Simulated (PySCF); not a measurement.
Gas-phase reaction: WO3 + 2 N2 + 4 Cl → WOCl4 + 2 N2O

Energies from PySCF, thermal terms from the rigid-rotor harmonic-oscillator model, ideal gas at 1 bar. † marks an energy on the PBE0/def2-TZVP geometry and frequencies; other levels use their own. Open shells (unrestricted): Cl (multiplicity 2, electronic degeneracy 6); the rest are closed-shell singlets. Spin-orbit splitting is ignored; it lowers the true energy and changes the entropy of Cl. B3LYP is the form with VWN-RPA correlation. W: scalar-relativistic def2 core potential, no spin-orbit coupling. The harmonic model lacks anharmonicity and excited electronic states, which grow with temperature; levels with a mode under 35 cm⁻¹ are left out. Soft modes under 120 cm⁻¹ make the harmonic entropy rough for WOCl4.

ΔH° and ΔS° at 298 K: B3LYP/def2-TZVP† -612 kJ, -517 J/K; PBE0/def2-SVP† -744 kJ, -517 J/K; PBE0/def2-TZVP -721 kJ, -517 J/K; r2SCAN/def2-TZVP† -761 kJ, -517 J/K; ωB97X-V/def2-TZVP† -655 kJ, -517 J/K.

With the heat capacities included, give log10 K (1 bar) at 800, 1200, 1400, 1800, 2000 K from B3LYP/def2-TZVP†, PBE0/def2-SVP†, PBE0/def2-TZVP, r2SCAN/def2-TZVP†, ωB97X-V/def2-TZVP†.


| T (K) | B3LYP/def2-TZVP† | PBE0/def2-SVP† | PBE0/def2-TZVP | r2SCAN/def2-TZVP† | ωB97X-V/def2-TZVP† |
|---|---|---|---|---|---|
| 800 | 12.9 | 21.5 | 20.0 | 22.6 | 15.7 |
| 1200 | -0.4 | 5.4 | 4.4 | 6.1 | 1.5 |
| 1400 | -4.1 | 0.8 | 0.0 | 1.4 | -2.5 |
| 1800 | -9.1 | -5.3 | -5.9 | -4.8 | -7.8 |
| 2000 | -10.8 | -7.4 | -8.0 | -6.9 | -9.7 |
